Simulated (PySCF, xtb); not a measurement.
dichlorodifluoromethane (CCl2F2), SMILES FC(F)(Cl)Cl.

Harmonic wavenumbers (cm⁻¹) from GFN2-xTB (xtb) at its own minimum, in rising order: 222, 281, 373, 374, 410, 590, 715, 1018, 1067.

What does B3LYP-D3(BJ)/def2-SVP run with PySCF 2.14.0 give at its own minimum? (The exact figures need the calculation; the answer reports its results.)

259, 321, 430, 437, 451, 672, 895, 1137, 1216. Paired by order, the mean absolute difference is 85 cm⁻¹ and the zero-point energies are 7.2 and 8.3 kcal/mol.
